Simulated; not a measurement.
NaH+, multiplicity 2 (lowest of 2S+1 = 2, 4 at CCSD(T)/def2-TZVPP on PBE0 minima; our sources give no spin for the ground state, which may be another), most abundant isotopes (1.0078 and 22.9898 u). Constants from fifth-degree fits in 1/R to seven points on the lowest solution found; no spin–orbit coupling, no relativity up to Kr; ω_e x_e and α_e move by some per cent with the fit.

Correlated levels freeze the inner cores; with def2 sets outer-core shells near the valence are correlated too.

Programs: an electronic-structure code.

| level | r_e (Å) | ω_e (cm⁻¹) | ω_e x_e (cm⁻¹) | α_e (cm⁻¹) |
|---|---|---|---|---|
| PBE/def2-TZVPP | 2.6281 | 312.2 | 29.3 | 0.292 |
| CCSD(T)/def2-QZVPP | 2.6189 | 291.5 | 11.5 | 0.188 |

### Question
Derive the rotational constants, the centrifugal constant, the fundamental, the zero-point energy and the force constant.

### Answer

μ = 0.96550 u.
- PBE/def2-TZVPP: B_e = 16.8576/(μ r_e²) = 2.5280 cm⁻¹; B₀ = B_e − α_e/2 = 2.3821 cm⁻¹; D = 4B_e³/ω_e² = 6.63e-04 cm⁻¹; fundamental ω_e − 2ω_e x_e = 254 cm⁻¹; zero-point energy ω_e/2 − ω_e x_e/4 = 149 cm⁻¹; k = μ(2πcω_e)² = 5.55 N/m
- CCSD(T)/def2-QZVPP: B_e = 16.8576/(μ r_e²) = 2.5457 cm⁻¹; B₀ = B_e − α_e/2 = 2.4516 cm⁻¹; D = 4B_e³/ω_e² = 7.77e-04 cm⁻¹; fundamental ω_e − 2ω_e x_e = 269 cm⁻¹; zero-point energy ω_e/2 − ω_e x_e/4 = 143 cm⁻¹; k = μ(2πcω_e)² = 4.83 N/m
